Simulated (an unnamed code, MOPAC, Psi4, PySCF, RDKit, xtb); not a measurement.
Pair of molecules: AsH3 (SMILES [AsH3]) (first 4 atoms) with C3H8 (SMILES CCC); geometry from B3LYP-D3(BJ)/def2-TZVP, rigid monomers moved along the line of their centres of mass till As1···C6 is 5.23 Å.
(charge 0, multiplicity 1):
| atom | x (Å) | y (Å) | z (Å) |
|---|---|---|---|
| As | -0.3378 | -0.1415 | -0.3731 |
| H | 0.0443 | 0.0141 | -1.8420 |
| H | 0.7288 | -1.2070 | -0.1492 |
| H | 0.6085 | 0.9752 | 0.0512 |
| C | 0.7729 | -0.7970 | 6.1559 |
| C | 0.2835 | -0.2385 | 4.8224 |
| C | -0.5616 | 1.0220 | 4.9825 |
| H | 1.3752 | -1.6969 | 6.0174 |
| H | 1.3852 | -0.0638 | 6.6867 |
| H | -0.0679 | -1.0546 | 6.8047 |
| H | -0.2998 | -1.0027 | 4.3002 |
| H | 1.1444 | -0.0214 | 4.1830 |
| H | -0.9092 | 1.3973 | 4.0185 |
| H | -1.4418 | 0.8266 | 5.5999 |
| H | 0.0098 | 1.8182 | 5.4659 |

| level | interaction energy (kcal/mol) | cost |
|---|---|---|
| UFF | -0.36 | - |
| AM1 | 0.00 | - |
| PM6 | -0.04 | - |
| PM7 | -0.15 | - |
| GFN1-xTB | -0.39 | - |
| HF/3-21G (no counterpoise) | -0.06 | - |
| HF/6-31G* (no counterpoise) | -0.04 | - |
| HF/aug-cc-pVDZ | 0.00 | - |
| PBE/def2-TZVPPD | -0.12 | ×1 |
| r2SCAN/def2-TZVPPD | -0.10 | ×2 |
| r2SCAN-D4/def2-TZVPPD | -0.31 | ×2 |
| B3LYP/def2-TZVPPD | 0.09 | ×2 |
| B3LYP-D3(BJ)/def2-TZVPPD | -0.32 | ×2 |
| B3LYP-D4/def2-TZVPPD | -0.31 | ×2 |
| PBE0-D3(BJ)/def2-TZVPPD | -0.41 | ×1 |
| wB97M-V/def2-TZVPPD | -0.30 | ×4 |
| SCS-MP2/aug-cc-pVDZ | -0.24 | - |
| CCSD/aug-cc-pVDZ | -0.26 | - |
| CCSD(T)/aug-cc-pVDZ | -0.30 | ×60 |
| SAPT0/aug-cc-pVDZ | -0.32 | - |

The rows run from -0.41 (PBE0-D3(BJ)/def2-TZVPPD) to 0.09 kcal/mol (B3LYP/def2-TZVPPD). In aug-cc-pVDZ the value moves HF 0.00, CCSD -0.26, CCSD(T) -0.30, a shift of -0.30 from HF to CCSD(T). The dispersion term adds -0.21 in r2SCAN-D4, -0.40 in B3LYP-D3(BJ), -0.40 in B3LYP-D4. The 4 functionals in def2-TZVPPD without D3 or D4 span 0.39, from wB97M-V to B3LYP.

Interaction energies are E(AB) − E(A) − E(B) at the monomers' geometry in the complex; basis-set methods are counterpoise corrected. Rows marked so take none. RDKit's UFF carries no charges.

Cores are frozen in the correlated methods. Filled d and f shells under p-block atoms count as core. Rows in 3-21G, 6-31G* carry no dispersion term and start afresh at each structure (6-31G* with six Cartesian d functions); the Pople sets are all-electron and without relativity. The state reached by AM1, PM6, PM7 isn't checked; PM7 holds dispersion and hydrogen-bond terms.

Codes used: unnamed code; MOPAC for AM1, PM6, PM7 (differences of heats of formation); Psi4 for SAPT; PySCF for 3-21G rows, 6-31G* rows, the dispersion terms; RDKit for the force fields; xtb for the GFN methods.

Costs are rough ratios of core time to PBE/def2-TZVPPD (about 13 s over the structures, on one shared machine); a dash marks a level with no comparable run of its own.
